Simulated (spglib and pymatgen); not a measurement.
```
Mg2NCl
1.0
    1.66066     0.95879     6.00298
   -1.66066     0.95879     6.00298
    0.00000    -1.91757     6.00298
Mg N Cl
2 1 1
Cartesian
  0.00000   0.00000   4.01273
  0.00000   0.00000  13.99620
  0.00000   0.00000   9.00447
  1.66066   0.95879   6.00298
```

Question: What is the symmetry of this crystal? Give space group, standard cell and sites.

Answer: Trigonal, point group -3m, Pearson symbol hR4; the primitive cell holds 4 atoms. Sites, in one of the equivalent choices of origin:

Space group R-3m, hexagonal axes (No. 166); a = b = 3.3213 Å, c = 18.0089 Å, α = β = 90.00°, γ = 120.00°

| atom | site | symmetry | x | y | z |
|---|---|---|---|---|---|
| Mg | 6c | 3m | 0.0000 | 0.0000 | 0.2228 |
| N | 3b | -3m | 0.0000 | 0.0000 | 0.5000 |
| Cl | 3a | -3m | 0.0000 | 0.0000 | 0.0000 |

Coordinates from mp-2647007 of the Materials Project (computed, not measured). By spglib and pymatgen, symprec 0.01 Å.
